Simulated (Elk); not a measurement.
Elk 10.2.4, DFT, PBE, spin-polarised, all-electron FP-LAPW, Elk's shipped species files: a generated cell (prototype structure at a guessed volume, not a measured phase) of Gd(CuP)2 (space group I4/mmm) (GdCu2P2), 5 atoms, spin-polarised from a ferromagnetic start. Basis and mesh were picked for this test and aren't claimed converged.

```json
{
  "cell": "6.74, 6.74, 6.74 Å; 147.6, 147.6, 46.5°",
  "task": "ground state",
  "xctype": "20",
  "spinpol": "true",
  "reducebf": "0.5",
  "swidth": "0.004 Hartree",
  "k mesh (ngridk)": "8×8×8",
  "maxscl": "100",
  "rgkmax": "7 (default)",
  "empty states an atom (nempty)": "4 (default)",
  "epspot (Hartree)": "1e-06 (default)",
  "epsengy (Hartree)": "0.0001 (default)",
  "k-points after symmetry (for each spin)": "59",
  "largest_matrix_size": "375",
  "valence_states": "102"
}
```

One run each.

All on 4 threads, 1 BLAS thread. Base settings, kept where nothing else is said: mixtype = 3 (default), mixsdb = 5 (default), broydpm = [0.4, 0.15] (default), tefvit = false (default) (beta0, autolinengy not set). The settings tried:
- the base settings
- mixtype = 0, beta0 = 0.1
- mixtype = 1, beta0 = 0.05 (default)
- autolinengy = true
- broydpm = [0.4, 0.01]
- broydpm = [0.4, 0.5]
- mixsdb = 3
- mixsdb = 8
- mixsdb = 2
- mixtype = 1, beta0 = 0.1
- mixsdb = 20
- broydpm = [0.2, 0.15]
- mixtype = 0, beta0 = 0.3
- broydpm = [0.1, 0.15]
- tefvit = true
- mixsdb = 12
- broydpm = [0.7, 0.15]
- broydpm = [0.05, 0.15]
- mixtype = 1, beta0 = 0.01

Question: Which settings need the fewest self-consistent loops, which the most, and do any fail to converge?

Answer: Fewest self-consistent loops, with those close behind: mixsdb = 12 (28); mixsdb = 8 (30); the base settings (31); mixsdb = 20 (31); broydpm = [0.7, 0.15] (31). Most among those that reach the base run's result: mixtype = 1, beta0 = 0.01 (86). No convergence: mixtype = 1, beta0 = 0.1 (without self-consistency in 100 loops); mixtype = 0, beta0 = 0.1 (without self-consistency in 100 loops); mixtype = 0, beta0 = 0.3 (without self-consistency in 100 loops); tefvit = true (without self-consistency in 100 loops).

```csv
setting,self-consistent loops,end
mixsdb = 12,28,converged
mixsdb = 8,30,converged
the base settings,31,converged
mixsdb = 20,31,converged
"broydpm = [0.7, 0.15]",31,converged
autolinengy = true,32,converged
"broydpm = [0.2, 0.15]",33,converged
mixsdb = 3,34,converged
"broydpm = [0.1, 0.15]",36,converged
"broydpm = [0.4, 0.5]",36,converged
mixsdb = 2,40,converged
"broydpm = [0.4, 0.01]",41,converged
"broydpm = [0.05, 0.15]",45,converged
"mixtype = 1, beta0 = 0.05 (default)",68,converged
"mixtype = 1, beta0 = 0.01",86,converged
"mixtype = 1, beta0 = 0.1",100,not converged
"mixtype = 0, beta0 = 0.1",100,not converged
"mixtype = 0, beta0 = 0.3",100,not converged
tefvit = true,100,not converged
```

An iteration's cost differs between solvers, so these counts don't give the time.
